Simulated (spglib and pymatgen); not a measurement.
Simulated powder pattern, Cu Kα1, λ = 1.54056 Å (kinematic, ideal powder, no thermal factors, no anomalous dispersion; the 14 strongest lines at most, above 1 %, up to 2θ = 90°):

```json
[
 {"2θ (°)": "17.53", "I/Imax (%)": "31"},
 {"2θ (°)": "18.87", "I/Imax (%)": "22"},
 {"2θ (°)": "20.13", "I/Imax (%)": "18"},
 {"2θ (°)": "23.05", "I/Imax (%)": "26"},
 {"2θ (°)": "23.14", "I/Imax (%)": "41"},
 {"2θ (°)": "28.23", "I/Imax (%)": "100"},
 {"2θ (°)": "29.96", "I/Imax (%)": "83"},
 {"2θ (°)": "30.24", "I/Imax (%)": "18"},
 {"2θ (°)": "35.10", "I/Imax (%)": "33"},
 {"2θ (°)": "35.23", "I/Imax (%)": "25"},
 {"2θ (°)": "35.50", "I/Imax (%)": "19"},
 {"2θ (°)": "48.67", "I/Imax (%)": "18"},
 {"2θ (°)": "49.65", "I/Imax (%)": "25"},
 {"2θ (°)": "51.86", "I/Imax (%)": "18"}
]
```

Task: Pick the candidate that matches the pattern.
A) DyTl(WO4)2, C2/c (No. 15), a = 10.9363 Å, b = 10.6759 Å, c = 7.4669 Å, α = γ = 90.00°, β = 130.20°
B) LiDy(WO4)2, P2/c (No. 13), a = 5.1063 Å, b = 5.9066 Å, c = 10.9837 Å, α = γ = 90.00°, β = 113.04°
C) LiLu(WO4)2, P2/c (No. 13), a = 5.0713 Å, b = 5.8996 Å, c = 10.9453 Å, α = γ = 90.00°, β = 115.25°
D) CsDy(WO4)2, C2/c (No. 15), a = 10.9981 Å, b = 10.7717 Å, c = 7.5880 Å, α = γ = 90.00°, β = 130.21°

Result: B, LiDy(WO4)2, P2/c (No. 13), a = 5.1063 Å, b = 5.9066 Å, c = 10.9837 Å, α = γ = 90.00°, β = 113.04°

Other candidates: DyTl(WO4)2, DFT-relaxed, Materials Project mp-1212931; CsDy(WO4)2, DFT-relaxed, Materials Project mp-1213681; LiLu(WO4)2, DFT-relaxed, Materials Project mp-1190882.

The structure is the DFT-relaxed one (GGA, GGA+U or r2SCAN) of Materials Project entry mp-1192153. Analysis: spglib and pymatgen, 0.01 Å.
